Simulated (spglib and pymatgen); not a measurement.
Total pair distribution g(r) of the ideal crystal, all pairs weighted alike, broadened by a Gaussian of σ = 0.08 Å:

```
r (Å) | g(r)
      1.6 |  0.00
      1.7 |  0.01
      1.8 | ## 0.28
      1.9 | ############## 1.76
      2.0 | ############################## 3.86
      2.1 | #################### 2.54
      2.2 | ### 0.43
      2.3 | ## 0.28
      2.4 | ##### 0.62
      2.5 | ## 0.30
      2.6 | # 0.08
      2.7 | ###### 0.73
      2.8 | ###################### 2.80
      2.9 | ##################### 2.75
      3.0 | ######## 1.00
      3.1 | ########## 1.30
      3.2 | ######### 1.14
      3.3 | ## 0.22
      3.4 |  0.01
      3.5 |  0.00
      3.6 |  0.00
      3.7 |  0.01
      3.8 | # 0.07
      3.9 | ## 0.26
      4.0 | ######## 1.07
      4.1 | ############# 1.65
      4.2 | ##### 0.69
      4.3 | #### 0.55
      4.4 | ####### 0.93
      4.5 | ############### 1.88
      4.6 | ############## 1.80
      4.7 | ############ 1.49
      4.8 | ################ 2.00
      4.9 | ############# 1.70
      5.0 | ######### 1.20
      5.1 | ########### 1.37
      5.2 | ############### 1.98
      5.3 | ####### 0.85
      5.4 | # 0.09
      5.5 |  0.01
      5.6 | # 0.10
      5.7 | ##### 0.63
      5.8 | ######## 0.99
      5.9 | ########### 1.44
      6.0 | ############## 1.82
```

Problem. To which candidate does the pair distribution belong?
A) NbCrP, Pnma (No. 62), a = 6.2885 Å, b = 3.5361 Å, c = 7.4214 Å, α = β = γ = 90.00°
B) LiNbF6, R-3, hexagonal axes (No. 148), a = b = 5.1146 Å, c = 13.6710 Å, α = β = 90.00°, γ = 120.00°
C) KNbF6, P4₂/mcm (No. 132), a = b = 5.2651 Å, c = 9.6204 Å, α = β = γ = 90.00°
D) NbCrF6, I4/mmm (No. 139), a = b = 5.7671 Å, c = 8.7042 Å, α = β = γ = 90.00°

Solution. D, NbCrF6, I4/mmm (No. 139), a = b = 5.7671 Å, c = 8.7042 Å, α = β = γ = 90.00°

Other candidates: KNbF6, DFT-relaxed, Materials Project mp-7571; NbCrP, DFT-relaxed, Materials Project mp-20144; LiNbF6, DFT-relaxed, Materials Project mp-1078799.

Coordinates from mp-28907 of the Materials Project (computed, not measured). Worked out with spglib and pymatgen to 0.01 Å.
